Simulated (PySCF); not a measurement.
Nb(S)(Cl)2(Me) (CH3Cl2NbS), SMILES [S]=[Nb]([Cl])([Cl])[CH3], multiplicity 1. Atoms are numbered in the order given.

```xyz
8

Nb    -0.1002    -0.0220     0.0000
S      0.6958    -2.0064     0.0000
Cl     0.4089     1.0666     1.9578
Cl     0.4089     1.0666    -1.9578
C     -2.2029    -0.3459     0.0000
H     -2.5052    -0.9139    -0.8957
H     -2.6966     0.6429     0.0000
H     -2.5052    -0.9139     0.8957
```

Coordinates come from a B3LYP-D3(BJ)/def2-SVP optimisation. The multiplicity is an assumed one; no other spin state was optimised. The structure was generated by enumeration; whether it is a known compound was not checked. The def2 effective core potentials stand for the cores of Nb; spin–orbit coupling is left out.

Level of theory: PBE0/def2-TZVP (PySCF).

The molecule is in vacuum.

| Property | Value |
|---|---|
| total energy | -1415.23150 hartree |
| point group | Cs |
| highest occupied level | -8.15 eV |
| lowest empty level | -3.15 eV |
| orbital gap | 5.00 eV |
| dipole moment | 1.95 D |
| quadrupole, principal values (traceless, Buckingham form, about the centre of nuclear charge) | -2.83, -2.51, 5.35 D·Å |
| mean static polarisability | 99.8 bohr³ (14.79 Å³) |
| polarisability, principal values | 91.5, 97.5, 110.5 bohr³ |
